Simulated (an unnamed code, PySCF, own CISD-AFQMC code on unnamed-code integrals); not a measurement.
H2BO, SMILES `B[O+]` (lower singlet) (charge 1, multiplicity 1). This singlet lies 2.14 eV below the relaxed triplet at the level B3LYP-D3(BJ)/def2-TZVP (PySCF).

Cartesian coordinates (Å):
SMILES: [O+]B
```xyz
4

B      0.3394    -0.0104     0.0053
O      1.5221    -0.0465     0.0236
H     -0.9441    -0.4095    -0.0146
H     -0.9174     0.4663    -0.0142
```
Charge +1, spin multiplicity 1.

Frozen-core energies in cc-pVDZ from the unnamed code at a geometry from B3LYP-D3(BJ)/def2-TZVP; the HF reference has <S^2> = 0.00 and the T1 diagnostic is 0.027.

```
level                                                                             energy (Ha)  difference from CCSDTQ (mHa)
--------------------------------------------------------------------------------  -----------  ----------------------------
HF                                                                                 -100.29085                        308.71
MP2                                                                                -100.58126                         18.30
CCSD                                                                               -100.58592                         13.64
CCSD(T)                                                                            -100.59767                          1.89
CCSDT                                                                              -100.59839                          1.17
CCSDT(Q)                                                                           -100.59993                         -0.36
phaseless AFQMC, CISD trial (own CISD-AFQMC code on the unnamed code integrals; ±0.39 mHa)   -100.59841                          1.15
CCSDTQ                                                                             -100.59956                          0.00
```
